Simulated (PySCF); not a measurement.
Gas-phase reaction: 5 InH + CH3C(CH3)2CH3 ⇌ 5 InCH3 + H2

Energies from PySCF (xtb for GFN2), thermal terms from the rigid-rotor harmonic-oscillator model, ideal gas at 1 bar. † marks an energy on the PBE0/def2-TZVP geometry and frequencies; other levels use their own. CCSD(T) freezes the core. All species are closed-shell singlets. In: scalar-relativistic def2 core potential, no spin-orbit coupling. InH, InCH3: computed as isolated molecules; such fragments, hydroxides, amides, oligomers or adducts are transient or little studied in the gas. CCSD(T) isn't extrapolated to the basis-set limit.

PBE/def2-TZVP† gives ΔH°(298 K) = -73 kJ.

**Question.** What do HF/def2-TZVP†, GFN2-xTB, CCSD(T)/def2-SVP† give?

**Answer.** HF/def2-TZVP†: 10 kJ; GFN2-xTB: 340 kJ; CCSD(T)/def2-SVP†: 19 kJ. For scale, ΔH°(298 K) is -73 kJ at this level, -41 kJ at ωB97M-V/def2-TZVP†, and runs from -96 to 340 kJ over the 16 levels computed.
